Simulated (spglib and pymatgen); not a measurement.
```
CELL_PARAMETERS angstrom
      2.46803     0.00000     0.00000
     -1.23402     2.13738     0.00000
      0.00000     0.00000    19.99829
ATOMIC_POSITIONS crystal
  C  0.66667 0.33333 0.00000
  C  0.33333 0.66667 0.00000
```

Problem. Compute the reciprocal basis b1, b2, b3 (a_i·b_j = 2π δ_ij).

Solution. rows in 1/Å:
```
2.5458  1.4698  0.0000
0.0000  2.9397  0.0000
0.0000  0.0000  0.3142
```

Zone volume 2.351 Å⁻³.

Problem. Reduce the Γ-centred 24×24×1 Monkhorst–Pack mesh by symmetry and time reversal: how many points are left?

Solution. 61 of 576.

Structure: Materials Project mp-1040425, relaxed with DFT. (spglib and pymatgen; tolerance 0.01 Å.)
